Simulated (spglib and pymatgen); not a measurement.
The cell below is in an arbitrary setting: basis, origin, orientation and order of atoms are not standard.

```
CELL_PARAMETERS angstrom
      4.72703    -0.16293     5.61560
      0.35496     1.38145     5.51005
     -4.16668   -11.57894     3.17143
ATOMIC_POSITIONS crystal
  Ba 0.93967 0.28827 0.48307
  Ba 0.43967 0.91947 0.76725
  Ba 0.89849 0.96065 0.98307
  Ba 0.39849 0.32945 0.26725
  O  0.33992 0.48044 0.66772
  O  0.90930 0.05407 0.21880
  O  0.41957 0.50233 0.45768
  O  0.49824 0.76848 0.16772
  O  0.40930 0.21441 0.03152
  O  0.41859 0.74659 0.95768
  O  0.92886 0.19485 0.71880
  O  0.91859 0.50331 0.29264
  O  0.42886 0.03451 0.53152
  O  0.83992 0.92680 0.58260
  O  0.91957 0.74561 0.79264
  O  0.99824 0.32212 0.08260
  Si 0.85016 0.38991 0.19813
  Si 0.48800 0.25207 0.55219
  Si 0.98800 0.85901 0.69813
  Si 0.35016 0.99685 0.05219
```

Problem. Determine the space group and list the independent atoms.

Solution. Orthorhombic, point group 222, Pearson symbol oP20; the primitive cell holds 20 atoms. Sites, in one of the equivalent choices of origin:

Space group P2₁2₁2₁ (No. 19); a = 4.638 Å, b = 5.692 Å, c = 12.708 Å, α = 90.00°, β = 90.00°, γ = 90.00°

```
atom  site  symmetry       x       y       z
----  ----  --------  ------  ------  ------
Ba      4a         1  0.2294  0.6844  0.1421
Si      4a         1  0.6811  0.1965  0.0730
O       4a         1  0.2598  0.4198  0.4064
O       4a         1  0.2495  0.1216  0.8325
O       4a         1  0.3292  0.2232  0.0426
```

The structure is the DFT-relaxed one (GGA, GGA+U or r2SCAN) of Materials Project entry mp-7339. Analysis: spglib and pymatgen, 0.01 Å.
